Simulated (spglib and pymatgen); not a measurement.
## PrBr3 in P6₃/m

Space group P6₃/m (No. 176); a = b = 8.0295 Å, c = 4.4342 Å, α = β = 90.00°, γ = 120.00°

```tsv
atom	site	symmetry	x	y	z
Pr	2c	-6..	0.3333	0.6667	0.2500
Br	6h	m..	0.3867	0.3001	0.2500
```

Task: List all atoms of the conventional cell.

Result: 8 atoms, in fractional coordinates:

```
atom       x       y       z
----  ------  ------  ------
Pr    0.3333  0.6667  0.2500
Pr    0.6667  0.3333  0.7500
Br    0.0866  0.3867  0.7500
Br    0.3001  0.9134  0.7500
Br    0.3867  0.3001  0.2500
Br    0.6133  0.6999  0.7500
Br    0.6999  0.0866  0.2500
Br    0.9134  0.6133  0.2500
```

The structure is the DFT-relaxed one (GGA, GGA+U or r2SCAN) of Materials Project entry mp-23221. Analysis: spglib and pymatgen, 0.01 Å.
